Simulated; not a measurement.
Unnamed-code run on MgF2 (Cmm2, 6 atoms in the cell): self-consistent single point.

Method of the run: PBE (plane waves, PAW; the unnamed code).

```
MgF2
1.0
    4.59690     0.00000     0.00000
    0.00000     4.59690     0.00000
    0.00000     0.00000     3.03475
Mg F
2 4
Cartesian
  0.00000   0.00000   0.05000
  2.29845   2.29845   1.51737
  1.39286   1.39286   0.00000
  3.69131   0.90559   1.51737
  0.90559   3.69131   1.51737
  3.20404   3.20404   0.00000
```

Reference input (self-consistent single point, DFT, PBE, plane waves, default PAW files): basis.ecutwfc = 420 eV; kpoints.mp_grid.grid = 6 6 8; hamiltonian.xc = pbe; hamiltonian.pseudopotentials = {kind: paw} (the program's default PAW files); scf.occupations.method = fermi_dirac; scf.occupations.width = 0.05 eV. This run's input differs from it in these lines:

Input for the unnamed code:
```diff
@@ -16,3 +16,3 @@
 kpoints:
-  mp_grid: { grid: [6, 6, 8] }
+  mp_grid: { grid: [6, 6, 9], shift: [0.5, 0.5, 0.5] }
 hamiltonian:
```

Output (repeated stretches shortened):

```
SCF iter   1: F=—  HF=-7091.017040 eV  |F-HF|=—  |Δ(HF+E_count)|=         —  Δρ=6.97e-4  dr2=1.82e-4  ethr=1.77e-3  ⟨swp⟩=6.0  Hψ=8263  notcnv=0  defer=4
all-band conjugate gradients solve this SCF's bands
preconditioner: auto → Resta (q_TF=auto, 2.600 Å⁻¹)
SCF iter   2: F=—  HF=-7091.017023 eV  |F-HF|=—  |Δ(HF+E_count)|=   1.72e-5  Δρ=4.00e-4  dr2=7.45e-5  ethr=3.78e-7  ⟨swp⟩=2.1  Hψ=3735  notcnv=0  defer=8
SCF iter   3: F=—  HF=-7091.017234 eV  |F-HF|=—  |Δ(HF+E_count)|=   2.12e-4  Δρ=1.86e-4  dr2=1.54e-5  ethr=1.55e-7  ⟨swp⟩=2.0  Hψ=3134  notcnv=0  defer=8
SCF iter   4: F=—  HF=-7091.017231 eV  |F-HF|=—  |Δ(HF+E_count)|=   3.70e-6  Δρ=4.13e-5  dr2=8.99e-7  ethr=3.21e-8  ⟨swp⟩=2.1  Hψ=2495  notcnv=0  defer=8
SCF iter   5: F=—  HF=-7091.017231 eV  |F-HF|=—  |Δ(HF+E_count)|=   7.58e-7  Δρ=2.19e-5  dr2=1.82e-7  ethr=1.87e-9  ⟨swp⟩=2.0  Hψ=2884  notcnv=0  defer=8
SCF iter   6: F=-7091.017232 eV  HF=-7091.017232 eV  |F-HF|=1.06e-9  |Δ(HF+E_count)|=   3.20e-7  Δρ=5.90e-6  dr2=1.09e-8  ethr=2.08e-10  ⟨swp⟩=7.3  Hψ=7525  notcnv=0
SCF 1 converged in 6 iterations: F = -7091.017232 eV  dr2 = 1.09e-8
Free energy (F): -7091.017232 eV
Internal energy: -7091.017232 eV  (E = F + TS)
E sigma→0 (E₀):  -7091.017232 eV
Fermi energy:    6.363733 eV
--- Forces (eV/Å), atoms counted from 1 ---
  atom   1  Mg    -0.00000000    -0.00000000    -0.50050920
  atom   2  Mg     0.00000000    -0.00000000     0.01284914
  atom   3  F     -0.03802383    -0.03802383     0.00883038
  atom   4  F     -0.05709400     0.05709400     0.23499410
  atom   5  F      0.05709400    -0.05709400     0.23499410
  atom   6  F      0.03802383     0.03802383     0.00883038
--- Stress (GPa, compression-positive) ---
        6.547930      -0.114801       0.000000
       -0.114801       6.547930       0.000000
        0.000000      -0.000000       7.161766
  P = ⅓ Tr σ = 6.7525 GPa (67.525 kbar)
  The stress holds the Pulay correction. Without it, at fixed plane waves, as pw.x and ABINIT print it: P = 6.0720 GPa
```

The run converged in 6 iterations. Against the reference run the free energy stays essentially unchanged (within 1 meV/atom), the pressure stays at 6.75 GPa, the largest force stays at 0.501 eV/Å and the gap on the mesh goes from 7.260 to 7.580 eV.

The starting cell has typed, rounded lattice constants, without a prior relaxation at this level. Its lattice was rescaled by up to half a per cent. One atom was moved a little off its site on purpose. The unnamed code's pressure includes its estimate of the finite-basis (Pulay) stress. Without the estimate this run gives 6.07 GPa. Another mesh or the band path of this cell gives a smaller gap, so this value is not converged in the mesh.
